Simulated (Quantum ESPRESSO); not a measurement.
# Sr in BaTe: quadrupolar couplings

Host, cell and atoms relaxed with PBE and no dispersion term (field gradients by a PBE PAW density (pw.x of a modified build of Quantum ESPRESSO, JTH datasets) with the all-electron reconstruction of Petrilli and co-workers, 20 Ha, k-mesh 3×3×3 through Γ):

| site | site symmetry | Vzz (10²¹ V/m²) | η_Q | ∣C_Q∣ (MHz) |
|---|---|---|---|---|
| Ba (atoms 1, 3, 5, 7) | m-3m | 0 | – | 0 (¹³⁷Ba) |
| Te (atoms 2, 4, 6, 8) | m-3m | 0 | – | – |

Its cell: a = b = c = 7.088 Å, α = β = γ = 90.00°.

Changed cell (atom 1 is the new one; 20 Ha, k-mesh 3×3×3 through Γ):

```yaml
crystal:
  lattice:
    - [7.00413, 0.00000, 0.00000]
    - [0.00000, 7.00413, 0.00000]
    - [0.00000, 0.00000, 7.00413]
  atoms:
    - { symbol: Sr, position: [0.00000, 0.00000, 0.00000] }
    - { symbol: Te, position: [0.50000, 0.00000, 0.00000] }
    - { symbol: Ba, position: [0.00000, 0.50000, 0.50000] }
    - { symbol: Te, position: [0.50000, 0.50000, 0.50000] }
    - { symbol: Ba, position: [0.50000, 0.00000, 0.50000] }
    - { symbol: Te, position: [0.00000, 0.00000, 0.50000] }
    - { symbol: Ba, position: [0.50000, 0.50000, 0.00000] }
    - { symbol: Te, position: [0.00000, 0.50000, 0.00000] }
```
The cell was made here from a computed Materials Project entry: one of 4 Ba replaced by Sr, cell and atoms relaxed (PBE without dispersion, pw.x of Quantum ESPRESSO, symmetry kept). The parent is BaTe in Fm-3m; whether this form has been observed was not checked. The swapped cell is a model, not a known phase. Stability against distortions was not tested.

Quadrupole moments taken as inputs (sizes, barn, from the tables of PySCF and pymatgen): ¹³⁷Ba 0.245, ⁸⁷Sr 0.305.

Convention: |Vzz| is the largest principal value, η_Q = (Vxx − Vyy)/Vzz, |C_Q| = |eQVzz/h|. Cores are frozen. Te had no test against all-electron runs. Spin–orbit coupling is left out, a limit on Te.

What do the sites of the changed cell show?


```csv
site,distance to atom 1 (Å),Vzz (10²¹ V/m²),η_Q,∣C_Q∣ (MHz)
Sr (atom 1),–,0,–,0
"Te1 (atoms 2, 6, 8)",3.50,7.48,0.00,–
"Ba (atoms 3, 5, 7)",4.95,under 0.2,–,under 1.2
Te2 (atom 4),6.07,0,–,–
```
The swap repeats in every cell, so this is an ordered compound and not a dilute impurity.
